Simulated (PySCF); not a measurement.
# Computed properties of CH4Cl2FNSi, SMILES N[Si](Cl)(Cl)CF

CH4Cl2FNSi, SMILES N[Si](Cl)(Cl)CF. Geometry optimised at B3LYP-D3(BJ)/def2-SVP. The structure was generated by enumeration, and PubChem lists no compound with its InChIKey, so it may never have been made. One conformer was computed; it need not be the lowest. All values are computed for the isolated molecule unless a solvent is named; none is compared with measurement here.

**Structure.** All 24 harmonic modes at B3LYP-D3(BJ)/def2-SVP (PySCF) are real, so it is a minimum. With heavy atoms numbered as in [NH2:1][Si:2]([Cl:3])([Cl:4])[CH2:5][F:6], the shortest bond between them is C5–F6 at 1.384 Å and the longest Si2–Cl3 at 2.089 Å.

**Vibrations.** The strongest infrared lines (harmonic, unscaled, degenerate partners summed) lie at 581 cm⁻¹ (205 km/mol, Si 66 %, Cl 28 %), 336 cm⁻¹ (155 km/mol, H 67 %, N 28 %), 920 cm⁻¹ (123 km/mol, Si 42 %, N 41 %, H 13 %). The softest mode is at 65 cm⁻¹ and the zero-point energy is 37.4 kcal/mol.

**Electronic structure.** CAM-B3LYP/def2-TZVP (PySCF) places the frontier levels at -9.66 and 1.23 eV, a gap of 10.89 eV, and gives a dipole moment of 2.23 D and a mean polarisability of 65.6 bohr³. PBE/def2-TZVP (PySCF) at the same geometry gives -6.75 and -0.53 eV, so its gap is 4.67 eV narrower. An orbital gap is neither the optical nor the fundamental gap.

**Excitations.** TDA-B3LYP/def2-SVPD (PySCF) has S1 at 6.73 eV (184 nm, f = 0.032, weak); the most intense of the 10 singlets computed lies at 7.50 eV (f = 0.08). T1 (TDA) is at 6.34 eV, 0.39 eV under S1. TDA-PBE/def2-SVPD (PySCF) puts S1 at 6.13 eV. No vertical singlet excitation falls in the visible range (under 3.1 eV).

**NMR.** GIAO shifts at B3LYP/pcSseg-1 (PySCF) (non-relativistic, atoms alike by connectivity averaged): ¹³C at 81.9 ppm against TMS; ¹H from 1.7 to 4.7 ppm against TMS; ²⁹Si at 9.6 ppm against TMS; ¹⁹F at -294.7 ppm against CFCl3. Without spin–orbit terms, shifts of atoms bonded to Cl or Br come out too high.

**Solvation.** SMD-PBE0/def2-SVP (PySCF) gives -3.9 kcal/mol in water, -6.7 kcal/mol in chloroform, -7.0 kcal/mol in 1-octanol (1 M in both phases, gas-phase geometry).
